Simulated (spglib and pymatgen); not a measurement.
## Ti3(SeS2)2 in P3m1

Space group P3m1 (No. 156); a = 3.465 Å, b = 3.465 Å, c = 18.281 Å, α = 90.00°, β = 90.00°, γ = 120.00°

| atom | site | symmetry | x | y | z |
|---|---|---|---|---|---|
| Ti | 1c | 3m. | 0.6667 | 0.3333 | 0.0068 |
| Ti | 1c | 3m. | 0.6667 | 0.3333 | 0.3319 |
| Ti | 1c | 3m. | 0.6667 | 0.3333 | 0.6708 |
| Se | 1b | 3m. | 0.3333 | 0.6667 | 0.5834 |
| Se | 1b | 3m. | 0.3333 | 0.6667 | 0.9191 |
| S | 1a | 3m. | 0.0000 | 0.0000 | 0.0800 |
| S | 1a | 3m. | 0.0000 | 0.0000 | 0.4078 |
| S | 1a | 3m. | 0.0000 | 0.0000 | 0.7443 |
| S | 1b | 3m. | 0.3333 | 0.6667 | 0.2559 |

**Question.** Describe the stacking of atomic layers parallel to (100) and the surface mesh of an ideal cut.

**Answer.** Surface mesh 3.465 Å × 18.281 Å, angle 90.0°, area 63.34 Å². The stacking repeats (up to a lateral shift) every 3.001 Å. Layers (atoms within 0.1 Å grouped), per mesh:

| layer | height (Å) | atoms | gap to next (Å) |
|---|---|---|---|
| 1 | 0.00 | S3 | 1.00 |
| 2 | 1.00 | S Se2 | 1.00 |
| 3 | 2.00 | Ti3 | 1.00 |

Coordinates from mp-1217140 of the Materials Project (computed, not measured). Analysis: spglib and pymatgen, 0.01 Å.
